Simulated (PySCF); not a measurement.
Gas-phase reaction: 3 CuCl ⇌ Cu₃Cl₃

Method: PySCF energies plus ideal-gas RRHO corrections (1 bar). Table values come from the NASA 1993 polynomials. S°(298 K) at PBE0/def2-TZVP differs from the NASA 1993 table for Cu₃Cl₃ (-13 J/mol/K); whether the harmonic model or the table's entry is off was not settled. † marks an energy on the PBE0/def2-TZVP geometry and frequencies; other levels use their own. CCSD(T) freezes the core. 6-31G* has spherical d functions here. All species are closed-shell singlets. B3LYP is the form with VWN-RPA correlation. Cu: all electrons, no relativistic terms. CCSD(T) isn't extrapolated to the basis-set limit. The harmonic model lacks anharmonicity and excited electronic states, which grow with temperature; levels with a mode under 35 cm⁻¹ are left out. Soft modes under 120 cm⁻¹ make the harmonic entropy rough for Cu₃Cl₃. The table's entry may be an old estimate for CuCl, Cu₃Cl₃ (not checked at source). Warning, large T1 diagnostic: Cu₃Cl₃, CuCl (CCSD(T)/def2-SVP†).

ΔH° and ΔS° at 298 K: table -532 kJ, -282 J/K; B3LYP/6-31G* -744 kJ, -294 J/K; CCSD(T)/def2-SVP† -627 kJ, -297 J/K; HF/6-31G* -494 kJ, -285 J/K; HF/def2-TZVP† -324 kJ, -297 J/K; PBE/def2-TZVP† -539 kJ, -297 J/K.

Problem. With the heat capacities included, give log10 K at 500, 1200, 1400, 1600, 2500 K for each.

Solution. 
```json
[
 {"T (K)": "500", "table": "40.9", "B3LYP/6-31G*": "62.5", "CCSD(T)/def2-SVP†": "50.1", "HF/6-31G*": "36.9", "HF/def2-TZVP†": "18.5", "PBE/def2-TZVP†": "41.0"},
 {"T (K)": "1200", "table": "9.1", "B3LYP/6-31G*": "17.7", "CCSD(T)/def2-SVP†": "12.5", "HF/6-31G*": "7.3", "HF/def2-TZVP†": "-0.7", "PBE/def2-TZVP†": "8.6"},
 {"T (K)": "1400", "table": "5.9", "B3LYP/6-31G*": "13.2", "CCSD(T)/def2-SVP†": "8.7", "HF/6-31G*": "4.3", "HF/def2-TZVP†": "-2.6", "PBE/def2-TZVP†": "5.4"},
 {"T (K)": "1600", "table": "3.5", "B3LYP/6-31G*": "9.9", "CCSD(T)/def2-SVP†": "5.9", "HF/6-31G*": "2.2", "HF/def2-TZVP†": "-4.0", "PBE/def2-TZVP†": "3.0"},
 {"T (K)": "2500", "table": "-2.4", "B3LYP/6-31G*": "1.5", "CCSD(T)/def2-SVP†": "-1.1", "HF/6-31G*": "-3.3", "HF/def2-TZVP†": "-7.4", "PBE/def2-TZVP†": "-2.9"}
]
```
Ten kJ in ΔG° is worth 1.04 decades in K at 500 K and 0.21 at 2500 K. Holding ΔH° and ΔS° at their 298 K values would give -3.6 (table), 0.2 (B3LYP/6-31G*), -2.4 (CCSD(T)/def2-SVP†) at 2500 K.
